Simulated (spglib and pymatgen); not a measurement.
Na2TiF6 in P-3m1

Space group P-3m1 (No. 164); a = 9.427 Å, b = 9.427 Å, c = 4.548 Å, α = 90.00°, β = 90.00°, γ = 120.00°

```tsv
atom	site	symmetry	x	y	z
Na	6g	.2.	0.0000	0.3423	0.0000
Ti	2d	3m.	0.6667	0.3333	0.4970
Ti	1a	-3m.	0.0000	0.0000	0.0000
F	6i	.m.	0.1432	0.5716	0.2675
F	6i	.m.	0.4772	0.2386	0.2628
F	6i	.m.	0.0971	0.1942	0.2215
```

### Question
Expand the sites to the full conventional cell.

### Answer
27 atoms, in fractional coordinates:

```
atom       x       y       z
----  ------  ------  ------
Na    0.0000  0.3423  0.0000
Na    0.0000  0.6577  0.0000
Na    0.3423  0.0000  0.0000
Na    0.3423  0.3423  0.0000
Na    0.6577  0.0000  0.0000
Na    0.6577  0.6577  0.0000
Ti    0.3333  0.6667  0.5030
Ti    0.6667  0.3333  0.4970
Ti    0.0000  0.0000  0.0000
F     0.1432  0.5716  0.2675
F     0.4284  0.5716  0.2675
F     0.4284  0.8568  0.2675
F     0.5716  0.1432  0.7325
F     0.5716  0.4284  0.7325
F     0.8568  0.4284  0.7325
F     0.2386  0.4772  0.7372
F     0.2386  0.7614  0.7372
F     0.4772  0.2386  0.2628
F     0.5228  0.7614  0.7372
F     0.7614  0.2386  0.2628
F     0.7614  0.5228  0.2628
F     0.0971  0.1942  0.2215
F     0.0971  0.9029  0.2215
F     0.1942  0.0971  0.7785
F     0.8058  0.9029  0.2215
F     0.9029  0.0971  0.7785
F     0.9029  0.8058  0.7785
```

Coordinates from mp-18075 of the Materials Project (computed, not measured). (spglib and pymatgen; tolerance 0.01 Å.)
